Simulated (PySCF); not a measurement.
Gas-phase reaction: 2 SnCl₃ + 2 HCl ⇌ 2 SnHCl + 3 Cl₂

Computed with PySCF and rigid-rotor harmonic-oscillator thermochemistry at 1 bar. † marks an energy on the PBE0/def2-TZVP geometry and frequencies. Open shells (unrestricted): SnCl₃ (multiplicity 2); the rest are closed-shell singlets. Sn: scalar-relativistic def2 core potential, no spin-orbit coupling. SnCl₃, SnHCl: computed as isolated molecules; such fragments, hydroxides, amides, oligomers or adducts are transient or little studied in the gas. The harmonic model lacks anharmonicity and excited electronic states, which grow with temperature; levels with a mode under 35 cm⁻¹ are left out. Soft modes under 120 cm⁻¹ make the harmonic entropy rough for SnCl₃.

ΔH° and ΔS° at 298 K: HF/def2-TZVP† 837 kJ, 140 J/K; M06-2X/def2-TZVP† 814 kJ, 140 J/K; PBE/def2-TZVP† 720 kJ, 140 J/K.

Question: With the heat capacities included, give log10 K (1 bar) at 500, 800, 1200, 1800, 2000 K from HF/def2-TZVP†, M06-2X/def2-TZVP†, PBE/def2-TZVP†.

Answer: 
```tsv
T (K)	HF/def2-TZVP†	M06-2X/def2-TZVP†	PBE/def2-TZVP†
500	-80.2	-77.8	-68.0
800	-47.7	-46.2	-40.0
1200	-29.6	-28.6	-24.5
1800	-17.7	-17.0	-14.3
2000	-15.3	-14.7	-12.2
```
